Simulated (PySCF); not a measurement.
Gas-phase reaction: 2 CH₂F₂ + C₂F₄ = 4 CHF₂

Energies from PySCF (xtb for GFN2), thermal terms from the rigid-rotor harmonic-oscillator model, ideal gas at 1 bar. † marks an energy on the PBE0/def2-TZVP geometry and frequencies; other levels use their own. MP2 and CCSD(T) freeze the core. Open shells (unrestricted): CHF₂ (multiplicity 2); the rest are closed-shell singlets. GFN2 has no spin-polarisation term. CHF₂: computed as isolated molecules; such fragments, hydroxides, amides, oligomers or adducts are transient or little studied in the gas. MP2 isn't extrapolated to the basis-set limit; its ΔH°(298 K) is 589.5 kJ in def2-SVP and 607.3 kJ in def2-TZVPP. CCSD(T) isn't extrapolated to the basis-set limit; its ΔH°(298 K) is 577.6 kJ in def2-SVP and 589.6 kJ in def2-TZVPP. The harmonic model lacks anharmonicity and excited electronic states, which grow with temperature; levels with a mode under 35 cm⁻¹ are left out.

```csv
level,"ΔE electronic, kJ","ΔH°(298 K), kJ","ΔS°(298 K), J/K","ΔG°(1000 K), kJ"
BLYP/def2-TZVP†,564,540,232,308
CCSD(T)/def2-TZVPP†,613,590,232,358
GFN2-xTB,792,770,231,539
HF/def2-TZVP†,393,370,232,138
MP2/def2-SVP†,613,589,232,358
PBE/def2-TZVP†,587,563,232,331
PBE0/def2-QZVP†,578,555,232,323
r2SCAN/def2-TZVP†,550,527,232,295
LDA/def2-TZVP†,688,665,232,433
ωB97X-V/def2-TZVP†,603,580,232,348
```
ΔH° is lowest at HF/def2-TZVP† and highest at GFN2-xTB. No reference value is set beside these.
